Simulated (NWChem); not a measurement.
Molecule: CH$_{6}$BFSi; SMILES B(F)(C)[SiH3]

All runs: NWChem. Coordinates come from a PBE0/def2-SVP optimisation. Level B3LYP/def2-SVP: energy and gradient on several grids; changes count from the extra-fine grid, which is no exact limit either.

**Question.** Which is the coarsest grid (xcoarse; coarse; xfine; medium; fine) from which on the energy stays within 500 μHa and each gradient component within 500 μHa/bohr of xfine?

**Answer.** coarse.
```tsv
grid	size of the energy change (μHa)	largest change of a gradient component (μHa/bohr)	time, medium = 1 (rough)
xcoarse	3000	4000	about 1
coarse	30	300	about 1
medium	< 10	70	about 1
fine	< 10	< 30	about 1
xfine	< 10	< 30	2
```
